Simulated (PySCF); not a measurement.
Gas-phase reaction: 2 GeI₂ + 2 F₂ = GeI₄ + GeF₄

Computed with PySCF (xtb for GFN2) and rigid-rotor harmonic-oscillator thermochemistry at 1 bar. † marks an energy on the PBE0/def2-TZVP geometry and frequencies; other levels use their own. MP2 and CCSD(T) freeze the core. All species are closed-shell singlets. B3LYP is the form with VWN-RPA correlation. I: scalar-relativistic def2 core potential, no spin-orbit coupling. Ge: all electrons, no relativistic terms. MP2 isn't extrapolated to the basis-set limit. CCSD(T) isn't extrapolated to the basis-set limit.

| level | ΔH°(298 K), kJ |
|---|---|
| B3LYP/def2-TZVP† | -1289 |
| CCSD(T)/def2-SVP† | -1355 |
| GFN2-xTB | ___ |
| M06-2X/def2-TZVP† | ___ |
| MP2/def2-TZVPP† | -1514 |
| PBE/def2-SVP | ___ |
| PBE0/def2-QZVP† | -1358 |
| PBE0/def2-TZVP | -1348 |
| LDA/def2-TZVP† | ___ |
| ωB97X-V/def2-TZVP† | -1408 |

Problem. Some entries are withheld; supply them.

Solution. 
- GFN2-xTB, ΔH°(298 K), kJ: -913
- M06-2X/def2-TZVP†, ΔH°(298 K), kJ: -1468
- PBE/def2-SVP, ΔH°(298 K), kJ: -1234
- LDA/def2-TZVP†, ΔH°(298 K), kJ: -1362
